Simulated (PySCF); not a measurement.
Gas-phase reaction: IF5 + 3 H2O → HOI + 2 O + 5 HF

Method: PySCF energies plus ideal-gas RRHO corrections (1 bar). † marks an energy on the PBE0/def2-TZVP geometry and frequencies; other levels use their own. MP2 and CCSD(T) freeze the core. Open shells (unrestricted): O (multiplicity 3, electronic degeneracy 9); the rest are closed-shell singlets. Spin-orbit splitting is ignored; it lowers the true energy and changes the entropy of O. I: scalar-relativistic def2 core potential, no spin-orbit coupling. MP2 isn't extrapolated to the basis-set limit; its ΔH°(298 K) is 450.5 kJ in def2-SVP and 608.0 kJ in def2-TZVPP. CCSD(T) isn't extrapolated to the basis-set limit; its ΔH°(298 K) is 372.0 kJ in def2-SVP and 538.8 kJ in def2-TZVPP. The harmonic model lacks anharmonicity and excited electronic states, which grow with temperature; levels with a mode under 35 cm⁻¹ are left out.

ΔH° and ΔS° at 298 K: CCSD(T)/def2-SVP† 372 kJ, 542 J/K; MP2/def2-TZVPP† 608 kJ, 542 J/K; PBE/def2-SVP 739 kJ, 532 J/K; PBE/def2-TZVP† 773 kJ, 542 J/K; PBE0/def2-TZVP 642 kJ, 542 J/K.

Q: With the heat capacities included, give log10 K (1 bar) at 600, 1000, 1200, 1400, 2500 K from CCSD(T)/def2-SVP†, MP2/def2-TZVPP†, PBE/def2-SVP, PBE/def2-TZVP†, PBE0/def2-TZVP.

A: 
| T (K) | CCSD(T)/def2-SVP† | MP2/def2-TZVPP† | PBE/def2-SVP | PBE/def2-TZVP† | PBE0/def2-TZVP |
|---|---|---|---|---|---|
| 600 | -3.9 | -24.5 | -36.4 | -38.8 | -27.4 |
| 1000 | 9.1 | -3.2 | -10.6 | -11.8 | -5.0 |
| 1200 | 12.4 | 2.1 | -4.2 | -5.1 | 0.6 |
| 1400 | 14.6 | 5.8 | 0.4 | -0.3 | 4.6 |
| 2500 | 20.5 | 15.6 | 12.3 | 12.2 | 14.9 |
